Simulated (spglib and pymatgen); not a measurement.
## ScSi$_{2}$Rh in Pnma

Space group Pnma (No. 62); a = 6.312 Å, b = 4.028 Å, c = 9.533 Å, α = β = γ = 90.00°

```json
[
 {"atom": "Sc", "site": "4c", "symmetry": ".m.", "x": "0.2394", "y": "0.2500", "z": "0.6820"},
 {"atom": "Si", "site": "4c", "symmetry": ".m.", "x": "0.2325", "y": "0.2500", "z": "0.9716"},
 {"atom": "Si", "site": "4c", "symmetry": ".m.", "x": "0.4556", "y": "0.2500", "z": "0.3418"},
 {"atom": "Rh", "site": "4c", "symmetry": ".m.", "x": "0.0839", "y": "0.2500", "z": "0.4007"}
]
```

In the conventional cell, repeated periodically, the Si atom at (0.2325, 0.2500, 0.9716) of the first cell is replaced by Y; no atom relaxes.

Problem. What space group results, and how do the sites split?

Solution. Monoclinic, point group m (order 2, from 8), Pearson symbol mP16. Geometry alone; nothing is said of energy. Sites in one of the equivalent settings:

Space group Pm (No. 6); a = 6.3122 Å, b = 4.0278 Å, c = 9.5333 Å, α = β = γ = 90.00°

| atom | site | symmetry | x | y | z |
|---|---|---|---|---|---|
| Sc | 1a | m | 0.2394 | 0.0000 | 0.6820 |
| Sc | 1b | m | 0.7606 | 0.5000 | 0.3180 |
| Sc | 1b | m | 0.2606 | 0.5000 | 0.1820 |
| Sc | 1a | m | 0.7394 | 0.0000 | 0.8180 |
| Y | 1a | m | 0.2325 | 0.0000 | 0.9716 |
| Si | 1b | m | 0.7675 | 0.5000 | 0.0284 |
| Si | 1b | m | 0.2675 | 0.5000 | 0.4716 |
| Si | 1a | m | 0.7325 | 0.0000 | 0.5284 |
| Si | 1a | m | 0.9556 | 0.0000 | 0.1582 |
| Si | 1b | m | 0.0444 | 0.5000 | 0.8418 |
| Si | 1b | m | 0.5444 | 0.5000 | 0.6582 |
| Si | 1a | m | 0.4556 | 0.0000 | 0.3418 |
| Rh | 1b | m | 0.9161 | 0.5000 | 0.5993 |
| Rh | 1a | m | 0.0839 | 0.0000 | 0.4007 |
| Rh | 1a | m | 0.5839 | 0.0000 | 0.0993 |
| Rh | 1b | m | 0.4161 | 0.5000 | 0.9007 |

Structure: Materials Project mp-22307, relaxed with DFT. (spglib and pymatgen; tolerance 0.01 Å.)
